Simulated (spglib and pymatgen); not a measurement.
Space group Pm-3m (No. 221); a = b = c = 4.5331 Å, α = β = γ = 90.00°

```tsv
atom	site	symmetry	x	y	z
Na	3c	4/mm.m	0.0000	0.5000	0.5000
Br	1a	m-3m	0.0000	0.0000	0.0000
O	1b	m-3m	0.5000	0.5000	0.5000
```

All Br atoms are moved by 0.15 Å along [010], the rest is kept.

Q: Which space group has the crystal after this change?

A: Tetragonal, point group 4mm (order 8, from 48), Pearson symbol tP5. Geometry alone; nothing is said of energy. Sites in one of the equivalent settings:

Space group P4mm (No. 99); a = b = c = 4.5331 Å, α = β = γ = 90.00°

| atom | site | symmetry | x | y | z |
|---|---|---|---|---|---|
| Na | 2c | 2mm. | 0.0000 | 0.5000 | 0.5000 |
| Na | 1b | 4mm | 0.5000 | 0.5000 | 0.0000 |
| Br | 1a | 4mm | 0.0000 | 0.0000 | 0.0331 |
| O | 1b | 4mm | 0.5000 | 0.5000 | 0.5000 |

Structure: Materials Project mp-985586, relaxed with DFT. Worked out with spglib and pymatgen to 0.01 Å.
